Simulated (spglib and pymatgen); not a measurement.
**InSb₂Se₄Br: one structure**

```
CELL_PARAMETERS angstrom
     10.66067    -2.02961     0.00000
     10.66067     2.02961     0.00000
     -6.06105     0.00000    10.85983
ATOMIC_POSITIONS crystal
  In 0.33670 0.33670 0.56008
  In 0.66330 0.66330 0.43992
  Sb 0.29614 0.29614 0.90966
  Sb 0.70386 0.70386 0.09034
  Sb 0.95098 0.95098 0.21927
  Sb 0.04902 0.04902 0.78073
  Se 0.90070 0.90070 0.97749
  Se 0.09930 0.09930 0.02251
  Se 0.32052 0.32052 0.13901
  Se 0.67948 0.67948 0.86099
  Se 0.53726 0.53726 0.21774
  Se 0.46274 0.46274 0.78226
  Se 0.78874 0.78874 0.65418
  Se 0.21126 0.21126 0.34582
  Br 0.89673 0.89673 0.47179
  Br 0.10327 0.10327 0.52821
```

Q: Give the reciprocal lattice vectors (with 2π) and the volume of the Brillouin zone.

A: rows in 1/Å:
```
 0.2947  -1.5479   0.1645
 0.2947   1.5479   0.1645
 0.0000   0.0000   0.5786
```

Zone volume 0.5278 Å⁻³.

Q: Reduce the Γ-centred 8×8×4 Monkhorst–Pack mesh by symmetry and time reversal: how many points are left?

A: 78 of 256.

Coordinates from mp-570321 of the Materials Project (computed, not measured). By spglib and pymatgen, symprec 0.01 Å.
